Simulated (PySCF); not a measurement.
C3H8ClGe, SMILES [CH2][Ge]([CH3])([CH3])[Cl], doublet, CAM-B3LYP/def2-SVP optimised geometry.

```
13

C     -0.99    -1.27     1.41
Ge    -0.26    -0.19     0.00
C      1.69    -0.19     0.00
C     -0.98     1.61     0.00
Cl    -0.89    -1.13    -1.87
H     -1.56    -2.18     1.20
H     -0.87    -1.01     2.47
H      2.07    -1.22    -0.08
H      2.07     0.40    -0.85
H      2.07     0.25     0.93
H     -0.57     2.18    -0.85
H     -2.07     1.59    -0.08
H     -0.71     2.13     0.93
```

Density from unrestricted CAM-B3LYP/def2-TZVP (PySCF) at that geometry.

Minimum of the electron density along straight lines between bonded atoms, close to the bond critical point (lines longer than 1.1 times the sum of covalent radii, or with two minima, are not listed):

```
bond     length / Å  ρ at the minimum / e bohr⁻³  ∇²ρ there / e bohr⁻⁵  position (fraction from the first atom)
-------  ----------  ---------------------------  --------------------  ---------------------------------------
C1–Ge2        1.920                        0.135                  0.14                                     0.53
Ge2–C3        1.946                        0.132                  0.08                                     0.47
Ge2–C4        1.946                        0.132                  0.08                                     0.47
Ge2–Cl5       2.185                          [?]                   [?]                                     0.43
C1–H6         1.094                        0.276                 -0.95                                     0.65
C1–H7         1.095                        0.274                 -0.93                                     0.65
C3–H8         1.098                        0.271                 -0.90                                     0.64
C3–H9         1.099                        0.270                 -0.90                                     0.64
C3–H10        1.100                        0.268                 -0.89                                     0.64
C4–H11        1.099                        0.270                 -0.90                                     0.64
C4–H12        1.098                        0.271                 -0.90                                     0.64
C4–H13        1.100                        0.268                 -0.89                                     0.64
```

Question: Some entries are withheld; supply them.

Answer: 
- Ge2–Cl5, ρ at the minimum / e bohr⁻³: 0.098
- Ge2–Cl5, ∇²ρ there / e bohr⁻⁵: 0.16
